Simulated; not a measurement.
# Pb2C (model cell, started as antifluorite): following an unstable mode, part 2 of 2

Which phase does Pb2C (model cell, started as antifluorite) fall into along its unstable mode, and how much energy does it gain?

DFT PBEsol, scalar-relativistic, plane waves, PAW.

So far, highest frequency on the path or at a solved wavevector (cm⁻¹): step 2 (the dispersion) 234. Also lowest frequency on the path (cm⁻¹): step 2 -82.1.

The structure was built from a prototype and need not be the compound's stable phase.

### 4. The mode frozen in, largest atomic shift 0.32 Å

The atoms are moved along the unstable eigenvector, the largest shift by 0.32 Å, with the cell fixed.

The input, input.yaml:

```yaml
crystal:
  lattice:
    - [0.0, 0.0, -6.4891400128]
    - [6.4891400128, 0.0, 0.0]
    - [3.2445700064, -6.4891400128, -3.2445700064]
  atoms:
    - { symbol: C, position: [0.52465658, 0.52465658, -0.04931316] }
    - { symbol: C, position: [-0.02465658, -0.02465658, 0.04931316] }
    - { symbol: C, position: [0.22534342, 0.72534342, 0.54931316] }
    - { symbol: C, position: [0.77465658, 0.27465658, 0.45068684] }
    - { symbol: Pb, position: [0.6227109392, 0.625, 0.25] }
    - { symbol: Pb, position: [0.1272890608, 0.125, 0.25] }
    - { symbol: Pb, position: [0.375, 0.8772890608, 0.75] }
    - { symbol: Pb, position: [0.875, 0.3727109392, 0.75] }
    - { symbol: Pb, position: [0.375, 0.3727109392, 0.75] }
    - { symbol: Pb, position: [0.875, 0.8772890608, 0.75] }
    - { symbol: Pb, position: [0.1272890608, 0.625, 0.25] }
    - { symbol: Pb, position: [0.6227109392, 0.125, 0.25] }
kpoints:
  mp_grid: { grid: [6, 6, 6] }
hamiltonian:
  xc: pbesol
scf:
  occupations: { method: methfessel_paxton, width: 0.2 }
output:
  forces: true
  stress: true
  eigenvalues: true
```

Started as:

```console
dft run input.yaml --threads 4 --pin off --max-ram 7168MiB --backend cpu --events-out ev --progress --plain --runs-dir out
```

Numbers of over 12 decimals in the logs are rounded to 6 here.

The program printed:

```text
[...]
Crystal: 12 atoms, lattice volume = 273.251 Å³
Basis set: ecut = 420 eV, 5397 PW (Γ), exchange–correlation on 90×90×108 points (8 copies of the dense FFT grid, shifted against one another)
Bands: 77, of which v1, the nominal top of the filled ones, is band 64 counted from 1 (63 counted from 0)
Symmetry: 16 space group operations
[...]
k-points: 30 of 216
[...]
k-point 0: bands = [... 60 lower, 9.2394, 9.4531, 10.1679, 10.2207, 10.2637, 10.2637, 10.3472, 10.7668, ... 9 higher]
  k-point 1: bands = [... 60 lower, 8.7616, 9.5107, 9.7727, 9.8225, 10.5520, 10.5520, 10.8356, 11.3906, ... 9 higher]
  k-point 2: bands = [... 60 lower, 8.8747, 8.9411, 9.4302, 9.7819, 11.1025, 11.1025, 11.5493, 11.8723, ... 9 higher]
  k-point 29: bands = [... 60 lower, 9.5604, 9.5604, 10.2789, 10.2789, 10.9760, 10.9760, 11.3726, 11.3726, ... 9 higher]
[key lines of the parts left out:]
SCF converged after 7 iterations
Free energy (F): -95009.658701 eV
Fermi energy:    10.490606 eV
P = ⅓ Tr σ = 0.3249 GPa (3.249 kbar)
```

The job ended after 6.8 s (4 threads of Arm Neoverse V2, shared host; peak memory 1 GiB; 26 s of CPU time).

Numbers from this step:

```
pressure                         : 0.3249 GPa
energy from the undistorted cell : -2.677 meV/atom
```

The energy, extrapolated to zero smearing, is -2.68 meV/atom against the undistorted cell.

The run ends at a pressure of 0.32 GPa, with forces up to 0.027 eV/Å.

### 5. Energy along the mode, all amplitudes (two of the runs are shown above)

An imaginary frequency means negative curvature, so the energy should fall and then rise again as anharmonic terms take over.

This step gave:

```yaml
depth_at_the_lowest_point_sampled: 2.677 meV/atom
largest_atomic_shift_at_that_point: 0.32 Å
```

The energy from the parent by largest atomic shift:

| largest atomic shift (Å) | energy from the parent (meV/atom) |
| --- | --- |
| 0.000 | 0 |
| 0.040 | -0.119 |
| 0.080 | -0.424 |
| 0.140 | -1.06 |
| 0.220 | -1.97 |
| 0.320 | -2.68 |
| 0.450 | -1.61 |
| 0.600 | 2.38 |

Displacement at unit largest shift by atom:

| atom | x (Å) | y (Å) | z (Å) | size |
| --- | --- | --- | --- | --- |
| C1 | 0.00 | 1.00 | 0.00 | 1.00 |
| C2 | 0.00 | -1.00 | 0.00 | 1.00 |
| C3 | 0.00 | -1.00 | 0.00 | 1.00 |
| C4 | 0.00 | 1.00 | 0.00 | 1.00 |
| Pb5 | 0.00 | 0.00 | 0.05 | 0.05 |
| Pb6 | 0.00 | 0.00 | -0.05 | 0.05 |
| Pb7 | 0.05 | 0.00 | 0.00 | 0.05 |
| Pb8 | -0.05 | 0.00 | 0.00 | 0.05 |
| Pb9 | -0.05 | 0.00 | 0.00 | 0.05 |
| Pb10 | 0.05 | 0.00 | 0.00 | 0.05 |
| Pb11 | 0.00 | 0.00 | -0.05 | 0.05 |
| Pb12 | 0.00 | 0.00 | 0.05 | 0.05 |

The lowest of the steps tried is at 0.32 Å, 2.68 meV/atom below the parent; the bottom of the well need not coincide with a step.

### 6. Relaxing from the distorted cell

Starting from the lowest point found, all atoms and the cell are let go, so that strain and other modes of the same symmetry can join in.

Changes to input.yaml since step 4:

```diff
@@ -28 +28,6 @@
   eigenvalues: true
+relax:
+  adjacent_minimum: "off"
+  f_tol: 0.002
+  max_steps: 120
+  cell: { stress_tol: 0.03 }
```

The program printed:

```text
[...]
Crystal: 12 atoms, lattice volume = 273.251 Å³
Basis set: ecut = 420 eV, 5397 PW (Γ), exchange–correlation on 90×90×108 points (8 copies of the dense FFT grid, shifted against one another)
Bands: 77, of which v1, the nominal top of the filled ones, is band 64 counted from 1 (63 counted from 0)
Symmetry: 16 space group operations
[...]
k-points: 30 of 216
[...]
SCF iter   1: F=—  HF=-95009.707981 eV  |F-HF|=—  |Δ(HF+E_count)|=         —  Δρ=7.90e-3  dr2=2.95e-1  ethr=1.77e-3  ⟨swp⟩=6.5  Hψ=8965  notcnv=0
[...]
SCF iter   7: F=-95009.658701 eV  HF=-95009.658701 eV  |F-HF|=7.61e-9  |Δ(HF+E_count)|=   1.60e-7  S|Δr|=    0.00e0  Δρ=4.02e-6  dr2=5.76e-8  ethr=7.81e-11  ⟨swp⟩=11.4  Hψ=11919  notcnv=0
SCF 1 converged in 7 iterations: F = -95009.658701 eV  dr2 = 5.76e-8
[...]
relax step   1: F+E_penalty+E_count = -95009.65870104 eV  Δ(F+E_penalty+E_count) = +0.000e0 eV  max|allowed force component| = 2.737e-2 eV/Å  Δτ_max = 0.0000 Å  P = +0.325 GPa  Ω = 273.251 Å³  (7 SCF iters, dr2 threshold 1.00e-7 eV, accepted)
Crystal: 12 atoms, lattice volume = 278.387 Å³
Basis set: ecut = 420 eV, 5461 PW (Γ), exchange–correlation on 90×90×108 points (8 copies of the dense FFT grid, shifted against one another)
[...]
SCF iter   6: F=-95009.628633 eV  HF=-95009.628633 eV  |F-HF|=7.96e-9  |Δ(HF+E_count)|=   1.06e-7  S|Δr|=    0.00e0  Δρ=5.49e-6  dr2=1.91e-7  ethr=4.65e-10  ⟨swp⟩=6.9  Hψ=9572  notcnv=0
SCF 2 converged in 6 iterations: F = -95009.628633 eV  dr2 = 1.91e-7
[...]
relax step   2: F+E_penalty+E_count = -95009.62863337 eV  Δ(F+E_penalty+E_count) = +3.007e-2 eV  max|allowed force component| = 2.117e-1 eV/Å  Δτ_max = 0.0317 Å  P = -0.951 GPa  Ω = 278.387 Å³  energy of the carried Pulay correction = -2.579e-3 eV  (6 SCF iters, dr2 threshold 5.95e-7 eV, rejected (line search))
Crystal: 12 atoms, lattice volume = 274.800 Å³
Basis set: ecut = 420 eV, 5421 PW (Γ), exchange–correlation on 90×90×108 points (8 copies of the dense FFT grid, shifted against one another)
[...]
SCF iter   9: F=-95009.660044 eV  HF=-95009.660044 eV  |F-HF|=2.91e-11  |Δ(HF+E_count)|=  1.02e-10  S|Δr|=    0.00e0  Δρ=9.35e-8  dr2=3.18e-11  ethr=1.00e-12  ⟨swp⟩=6.4  Hψ=9745  notcnv=0
SCF 3 converged in 9 iterations: F = -95009.660044 eV  dr2 = 3.18e-11
relax step   3: F+E_penalty+E_count = -95009.66004441 eV  Δ(F+E_penalty+E_count) = -1.343e-3 eV  max|allowed force component| = 5.643e-3 eV/Å  Δτ_max = 0.0060 Å  P = -0.043 GPa  Ω = 274.800 Å³  energy of the carried Pulay correction = -7.832e-4 eV  (9 SCF iters, accepted)
[...]
relax step   4: F+E_penalty+E_count = -95009.66014308 eV  Δ(F+E_penalty+E_count) = -9.867e-5 eV  max|allowed force component| = 5.308e-3 eV/Å  Δτ_max = 0.0003 Å  P = -0.010 GPa  Ω = 274.659 Å³  energy of the carried Pulay correction = -7.121e-4 eV  (5 SCF iters, dr2 threshold 6.71e-9 eV, accepted)
[...]
relax step   5: F+E_penalty+E_count = -95009.66018630 eV  Δ(F+E_penalty+E_count) = -4.322e-5 eV  max|allowed force component| = 4.387e-3 eV/Å  Δτ_max = 0.0026 Å  P = -0.007 GPa  Ω = 274.674 Å³  energy of the carried Pulay correction = -7.197e-4 eV  (5 SCF iters, dr2 threshold 1.76e-9 eV, accepted)
[...]
relax step   6: F+E_penalty+E_count = -95009.66024551 eV  Δ(F+E_penalty+E_count) = -5.921e-5 eV  max|allowed force component| = 1.603e-4 eV/Å  Δτ_max = 0.0136 Å  P = +0.002 GPa  Ω = 274.806 Å³  energy of the carried Pulay correction = -7.860e-4 eV  (7 SCF iters, dr2 threshold 1.20e-9 eV, accepted)
[...]
SCF iter   5: F=-95009.661048 eV  HF=-95009.661048 eV  |F-HF|=1.46e-11  |Δ(HF+E_count)|=    0.00e0  S|Δr|=    0.00e0  Δρ=5.06e-8  dr2=2.50e-11  ethr=1.00e-12  ⟨swp⟩=4.0  Hψ=6662  notcnv=0
SCF 7 converged in 5 iterations: F = -95009.661048 eV  dr2 = 2.50e-11
relax step   7: F+E_penalty+E_count = -95009.66104766 eV  Δ(F+E_penalty+E_count) = -8.021e-4 eV  max|allowed force component| = 1.592e-4 eV/Å  Δτ_max = 0.0000 Å  P = +0.006 GPa  Ω = 274.806 Å³  stress off target by 7.09e-3 GPa  SCF on the basis re-selected at this cell (its energy is not comparable with the rows above)  (5 SCF iters)
basis re-selected at this cell: Δ(F+E_penalty+E_count) = -8.021e-4 eV, ΔP = +0.003 GPa vs the last step (what re-selecting the basis moved, of the pressure what is left beyond the Pulay correction that the steps carried, after the strain that the cell walked since its last selection, with what the two solves' SCF thresholds leave and, on support functions, any second-order correction that the steps lacked; it is no m [...]
SCF converged after 5 iterations
[...]
Free energy (F): -95009.661048 eV
[...]
Internal energy: -95009.671887 eV  (E = F + TS)
E sigma→0 (E₀):  -95009.663757 eV
Entropy (-TS):   0.010839 eV (0.903 meV/atom)
Fermi energy:    10.390462 eV
[...]
--- Forces (eV/Å), atoms counted from 1 ---
  atom   1  C      0.00000000     0.00015916    -0.00000000
  atom   2  C      0.00000000    -0.00015916    -0.00000000
  atom   3  C      0.00000000    -0.00015916     0.00000000
  atom   4  C      0.00000000     0.00015916     0.00000000
  atom   5  Pb     0.00000000     0.00000000     0.00013723
  atom   6  Pb     0.00000000     0.00000000    -0.00013723
  atom   7  Pb     0.00013723     0.00000000     0.00000000
  atom   8  Pb    -0.00013723     0.00000000     0.00000000
  atom   9  Pb    -0.00013723    -0.00000000     0.00000000
  atom  10  Pb     0.00013723    -0.00000000    -0.00000000
  atom  11  Pb     0.00000000    -0.00000000    -0.00013723
  atom  12  Pb     0.00000000     0.00000000     0.00013723
  max |Σ_I F_I| component: 1.39e-17 eV/Å
--- Stress (GPa, compression-positive) ---
        0.005044      -0.000000       0.000000
       -0.000000       0.007094       0.000000
        0.000000       0.000000       0.005044
  P = ⅓ Tr σ = 0.0057 GPa (0.057 kbar)
--- Band table (eV; the first three rows and the last of 30) ---
  k-point 0: bands = [... 60 lower, 9.0897, 9.3844, 10.0343, 10.1759, 10.2060, 10.2060, 10.2283, 10.7002, ... 9 higher]
  k-point 1: bands = [... 60 lower, 8.7001, 9.4320, 9.6697, 9.7311, 10.4631, 10.4631, 10.7725, 11.3061, ... 9 higher]
  k-point 2: bands = [... 60 lower, 8.7845, 8.8497, 9.3784, 9.7217, 10.9927, 10.9927, 11.4385, 11.7633, ... 9 higher]
  k-point 29: bands = [... 60 lower, 9.4573, 9.4573, 10.2041, 10.2041, 10.8426, 10.8426, 11.2510, 11.2510, ... 9 higher]
--- Relaxed structure (6 steps of the walk, 5 accepted, 1 SCFs on fresh bases) ---
  F+E_penalty+E_count = -95009.66104766 eV   max|allowed force component| = 1.592e-4 eV/Å   (the final SCF, on the basis selected at the relaxed cell)
  cell:  # Å, volume = 274.8057 Å³
    - [0.0, 0.0, -6.492065]
    - [6.492065, 0.0, 0.0]
    - [3.246033, -6.520187, -3.246033]
  atoms:
    - { symbol: C, position: [0.526386, 0.526386, -0.052773] }
    - { symbol: C, position: [-0.026386, -0.026386, 0.052773] }
    - { symbol: C, position: [0.223614, 0.723614, 0.552773] }
    - { symbol: C, position: [0.776386, 0.276386, 0.447227] }
    - { symbol: Pb, position: [0.622374, 0.625000, 0.250000] }
    - { symbol: Pb, position: [0.127626, 0.125, 0.250000] }
    - { symbol: Pb, position: [0.375, 0.877626, 0.750000] }
    - { symbol: Pb, position: [0.875000, 0.372374, 0.750000] }
    - { symbol: Pb, position: [0.375, 0.372374, 0.750000] }
    - { symbol: Pb, position: [0.875000, 0.877626, 0.750000] }
    - { symbol: Pb, position: [0.127626, 0.625000, 0.250000] }
    - { symbol: Pb, position: [0.622374, 0.125, 0.250000] }
```

Run time: 56 s. Hardware: 4 threads; peak memory 1.1 GiB; 3.6 min of CPU time.

Step by step:

| step | energy less that of the first step (eV) | largest force component (eV/Å) | pressure (GPa) | volume (Å³) |
| --- | --- | --- | --- | --- |
| 1 | 0.0000 | 0.0274 | 0.32 | 273.25 |
| 2 | 0.0301 | 0.2117 | -0.95 | 278.39 |
| 3 | -0.0013 | 0.0056 | -0.04 | 274.80 |
| 4 | -0.0014 | 0.0053 | -0.01 | 274.66 |
| 5 | -0.0015 | 0.0044 | -0.01 | 274.67 |
| 6 | -0.0015 | 0.0002 | 0.00 | 274.81 |
| 7* | -0.0023 | 0.0002 | 0.01 | 274.81 |

Relaxation steps marked * repeat the geometry before them on a plane-wave basis chosen anew for their cell, so energy and pressure can jump there. Relaxation step 2 was tried and not accepted.

Forces are held to the 16 operations that the run works with; a distortion that breaks them can't arise in this run.

| conventional cell, symmetrised | before | after | change |
| --- | --- | --- | --- |
| a (Å) | 6.489 | 6.492 | +0.0 % |
| b (Å) | 6.489 | 6.492 | +0.0 % |
| c (Å) | 12.978 | 13.040 | +0.5 % |
| volume (Å³/atom) | 22.77 | 22.90 | +0.6 % |

The atoms that moved most (Å, as changes of fractional coordinates times the final cell):

| atom | dx | dy | dz | length |
| --- | --- | --- | --- | --- |
| C2 | 0.000 | -0.023 | 0.000 | 0.023 |
| C3 | 0.000 | -0.023 | 0.000 | 0.023 |
| C4 | 0.000 | 0.023 | 0.000 | 0.023 |
| C1 | 0.000 | 0.023 | 0.000 | 0.023 |

Final coordinates:

```
C Pb
1.0
     0.00000    0.00000   -6.49207
     6.49207    0.00000    0.00000
     3.24603   -6.52019   -3.24603
C Pb
4 8
Direct
  0.52639 0.52639 0.94723
  0.97361 0.97361 0.05277
  0.22361 0.72361 0.55277
  0.77639 0.27639 0.44723
  0.62237 0.62500 0.25000
  0.12763 0.12500 0.25000
  0.37500 0.87763 0.75000
  0.87500 0.37237 0.75000
  0.37500 0.37237 0.75000
  0.87500 0.87763 0.75000
  0.12763 0.62500 0.25000
  0.62237 0.12500 0.25000
```

Numbers from this step:

```
pressure        : 0.005727 GPa
volume per atom : 22.90 Å³
```

The distorted start has space group I4_1/amd; the relaxation ends in I4_1/amd.

### 7. What came out

| Property | Result |
| --- | --- |
| unstable mode of the parent | q = (0.25, -0.5, -0.25), 82i cm⁻¹ |
| depth at the lowest point sampled | 2.68 meV/atom |
| largest atomic shift at that point | 0.32 Å |
| space group reached (within 0.01 Å) | I4_1/amd |
| energy gained over the parent (first relaxation, on the mesh of the frozen mode) | 2.87 meV/atom |
| volume per atom, phase reached | 22.9 Å³ |

Along this mode the structure falls into I4_1/amd, 2.87 meV/atom below the parent. At the parent's cell the well is 2.677 meV/atom deep on the steps tried, with its lowest point at a shift of 0.32 Å. Relaxing atoms and cell changes the gain by +0.19 meV/atom against the lowest step (energies at zero smearing). The modes of the phase reached were not computed on this path. Of the 2 patterns followed to their end from this parent, this one ends 287 meV/atom above the lowest, P4_2/nmc. Each path keeps the symmetry of its pattern, so a lower phase may lie along a pattern not tried. With no gap, or one that is small against the smearing, the frequencies hang on the k mesh and the smearing, most of all near Kohn anomalies. Spin-orbit coupling is left out, which can matter for the heavy elements here. A phonon run warned that its eigensolver left some bands unconverged in a pass. The starting cell was built on a prototype and not taken from a measurement, so the phase need not exist.

[Logs are printed without paths, hosts, clocks, repeated set-up lines and the standing remarks that a program may print on its own settings, such as how far it seeks lower states.]

[Hosts, paths, dates, database ids (printed as entryN), source tags and the programs' standing remarks are cut or masked in the printed files.]
